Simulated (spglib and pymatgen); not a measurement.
# SrH$_{4}$N$_{2}$: a form to analyse

A powder of SrH4N2 is tetragonal.

Simulated powder pattern, Cu Kα, λ = 1.54184 Å (kinematic, ideal powder, no thermal factors, no anomalous dispersion; the 18 strongest lines at most, above 1 %, up to 2θ = 90°):

| 2θ (°) | I/Imax (%) |
|---|---|
| 18.12 | 100 |
| 28.22 | 28 |
| 29.34 | 30 |
| 32.57 | 21 |
| 32.76 | 43 |
| 37.69 | 36 |
| 44.40 | 11 |
| 44.54 | 19 |
| 46.87 | 28 |
| 47.01 | 13 |
| 50.78 | 6.3 |
| 55.49 | 6.3 |
| 55.73 | 12 |
| 56.26 | 12 |
| 58.36 | 13 |
| 61.75 | 7.6 |
| 78.08 | 5.4 |
| 87.28 | 8.3 |

Q: Index the lines and give the lattice centring and cell parameters.

A: Centring I, a = b = 5.467 Å, c = 10.996 Å, α = β = γ = 90.00°. Lines: 18.12° (101), 28.22° (112), 29.34° (103), 32.57° (004), 32.76° (200), 37.69° (211), 44.40° (105), 44.54° (213), 46.87° (204), 47.01° (220), 50.78° (301), 55.49° (116), 55.73° (312), 56.26° (215), 58.36° (224), 61.75° (321), 78.08° (404), 87.28° (424). The structure behind the pattern has space group I4₁/amd, origin choice 1 (No. 141); the lines alone need not fix it.

Coordinates from mp-696969 of the Materials Project (computed, not measured). By spglib and pymatgen, symprec 0.01 Å.
